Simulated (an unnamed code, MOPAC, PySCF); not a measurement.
Potential energy curve for Ga2, triplet.

Levels: UHF/3-21G = unrestricted Hartree-Fock/3-21G (PySCF 2.14.0); UKS-B3LYP/6-31G* = unrestricted B3LYP/6-31G*, spherical d run with PySCF; AM1, unrestricted, heats of formation (MOPAC); MRCISD+Q = unnamed code with FIC MRCISD+Q on CASSCF(6,8)/cc-pVQZ, cores with 3d frozen.

Energies relative to the lowest point of each curve near equilibrium, in eV; the last columns give the difference from MRCISD+Q:

```json
[
 {"R / Å": "2.16", "UHF/3-21G": "0.643", "UKS-B3LYP/6-31G*": "0.659", "AM1": "0.327", "MRCISD+Q": "—", "UHF/3-21G − MRCISD+Q": "—", "UKS-B3LYP/6-31G* − MRCISD+Q": "—", "AM1 − MRCISD+Q": "—"},
 {"R / Å": "2.27", "UHF/3-21G": "0.408", "UKS-B3LYP/6-31G*": "0.371", "AM1": "0.541", "MRCISD+Q": "—", "UHF/3-21G − MRCISD+Q": "—", "UKS-B3LYP/6-31G* − MRCISD+Q": "—", "AM1 − MRCISD+Q": "—"},
 {"R / Å": "2.43", "UHF/3-21G": "0.236", "UKS-B3LYP/6-31G*": "0.197", "AM1": "0.937", "MRCISD+Q": "—", "UHF/3-21G − MRCISD+Q": "—", "UKS-B3LYP/6-31G* − MRCISD+Q": "—", "AM1 − MRCISD+Q": "—"},
 {"R / Å": "2.54", "UHF/3-21G": "0.100", "UKS-B3LYP/6-31G*": "0.096", "AM1": "1.251", "MRCISD+Q": "—", "UHF/3-21G − MRCISD+Q": "—", "UKS-B3LYP/6-31G* − MRCISD+Q": "—", "AM1 − MRCISD+Q": "—"},
 {"R / Å": "2.61", "UHF/3-21G": "0.045", "UKS-B3LYP/6-31G*": "0.041", "AM1": "1.463", "MRCISD+Q": "0.033", "UHF/3-21G − MRCISD+Q": "0.012", "UKS-B3LYP/6-31G* − MRCISD+Q": "0.008", "AM1 − MRCISD+Q": "1.430"},
 {"R / Å": "2.70", "UHF/3-21G": "0.007", "UKS-B3LYP/6-31G*": "0.005", "AM1": "1.747", "MRCISD+Q": "0.002", "UHF/3-21G − MRCISD+Q": "0.004", "UKS-B3LYP/6-31G* − MRCISD+Q": "0.003", "AM1 − MRCISD+Q": "1.744"},
 {"R / Å": "2.74", "UHF/3-21G": "0.000", "UKS-B3LYP/6-31G*": "0.000", "AM1": "1.876", "MRCISD+Q": "0.000", "UHF/3-21G − MRCISD+Q": "0.000", "UKS-B3LYP/6-31G* − MRCISD+Q": "0.000", "AM1 − MRCISD+Q": "1.876"},
 {"R / Å": "2.92", "UHF/3-21G": "0.022", "UKS-B3LYP/6-31G*": "0.032", "AM1": "0.000", "MRCISD+Q": "0.048", "UHF/3-21G − MRCISD+Q": "-0.027", "UKS-B3LYP/6-31G* − MRCISD+Q": "-0.016", "AM1 − MRCISD+Q": "-0.048"},
 {"R / Å": "3.02", "UHF/3-21G": "0.061", "UKS-B3LYP/6-31G*": "0.078", "AM1": "0.065", "MRCISD+Q": "0.104", "UHF/3-21G − MRCISD+Q": "-0.043", "UKS-B3LYP/6-31G* − MRCISD+Q": "-0.026", "AM1 − MRCISD+Q": "-0.039"},
 {"R / Å": "3.09", "UHF/3-21G": "0.096", "UKS-B3LYP/6-31G*": "0.118", "AM1": "2.154", "MRCISD+Q": "0.150", "UHF/3-21G − MRCISD+Q": "-0.055", "UKS-B3LYP/6-31G* − MRCISD+Q": "-0.033", "AM1 − MRCISD+Q": "2.004"},
 {"R / Å": "3.34", "UHF/3-21G": "0.250", "UKS-B3LYP/6-31G*": "0.288", "AM1": "2.905", "MRCISD+Q": "0.341", "UHF/3-21G − MRCISD+Q": "-0.091", "UKS-B3LYP/6-31G* − MRCISD+Q": "-0.053", "AM1 − MRCISD+Q": "2.564"},
 {"R / Å": "3.70", "UHF/3-21G": "0.419", "UKS-B3LYP/6-31G*": "0.557", "AM1": "4.054", "MRCISD+Q": "0.616", "UHF/3-21G − MRCISD+Q": "-0.197", "UKS-B3LYP/6-31G* − MRCISD+Q": "-0.059", "AM1 − MRCISD+Q": "3.437"},
 {"R / Å": "4.12", "UHF/3-21G": "0.541", "UKS-B3LYP/6-31G*": "0.846", "AM1": "5.316", "MRCISD+Q": "0.874", "UHF/3-21G − MRCISD+Q": "-0.333", "UKS-B3LYP/6-31G* − MRCISD+Q": "-0.028", "AM1 − MRCISD+Q": "4.442"},
 {"R / Å": "4.45", "UHF/3-21G": "0.604", "UKS-B3LYP/6-31G*": "1.037", "AM1": "6.166", "MRCISD+Q": "1.017", "UHF/3-21G − MRCISD+Q": "-0.413", "UKS-B3LYP/6-31G* − MRCISD+Q": "0.020", "AM1 − MRCISD+Q": "5.150"},
 {"R / Å": "4.95", "UHF/3-21G": "0.665", "UKS-B3LYP/6-31G*": "1.195", "AM1": "7.177", "MRCISD+Q": "—", "UHF/3-21G − MRCISD+Q": "—", "UKS-B3LYP/6-31G* − MRCISD+Q": "—", "AM1 − MRCISD+Q": "—"},
 {"R / Å": "5.39", "UHF/3-21G": "0.697", "UKS-B3LYP/6-31G*": "1.254", "AM1": "7.816", "MRCISD+Q": "—", "UHF/3-21G − MRCISD+Q": "—", "UKS-B3LYP/6-31G* − MRCISD+Q": "—", "AM1 − MRCISD+Q": "—"},
 {"R / Å": "5.95", "UHF/3-21G": "0.721", "UKS-B3LYP/6-31G*": "1.288", "AM1": "—", "MRCISD+Q": "—", "UHF/3-21G − MRCISD+Q": "—", "UKS-B3LYP/6-31G* − MRCISD+Q": "—", "AM1 − MRCISD+Q": "—"},
 {"R / Å": "6.64", "UHF/3-21G": "0.736", "UKS-B3LYP/6-31G*": "1.304", "AM1": "—", "MRCISD+Q": "—", "UHF/3-21G − MRCISD+Q": "—", "UKS-B3LYP/6-31G* − MRCISD+Q": "—", "AM1 − MRCISD+Q": "—"},
 {"R / Å": "7.30", "UHF/3-21G": "0.743", "UKS-B3LYP/6-31G*": "1.310", "AM1": "—", "MRCISD+Q": "—", "UHF/3-21G − MRCISD+Q": "—", "UKS-B3LYP/6-31G* − MRCISD+Q": "—", "AM1 − MRCISD+Q": "—"},
 {"R / Å": "8.09", "UHF/3-21G": "0.746", "UKS-B3LYP/6-31G*": "1.313", "AM1": "—", "MRCISD+Q": "—", "UHF/3-21G − MRCISD+Q": "—", "UKS-B3LYP/6-31G* − MRCISD+Q": "—", "AM1 − MRCISD+Q": "—"}
]
```

UHF/3-21G is furthest from MRCISD+Q at 4.45 (-0.413 eV, below); its mean absolute difference over the points is 0.117 eV.

UKS-B3LYP/6-31G* is furthest from MRCISD+Q at 3.70 (-0.059 eV, below); its mean absolute difference over the points is 0.025 eV.

AM1 is furthest from MRCISD+Q at 4.45 (5.150 eV, above); its mean absolute difference over the points is 2.274 eV.

A dash means that the run gave no value there, or that the column was ended at a point which the program doubted or which failed a test of continuity chosen for this set; such a test can also cut sound points.

The unrestricted determinant behind UHF/3-21G is spin-contaminated at 2.16 to 2.27 Å (<S²> up to 2.4, against 2.00 for a pure triplet). The natural occupations jump between 2.54 and 2.61 Å in the active space behind MRCISD+Q.
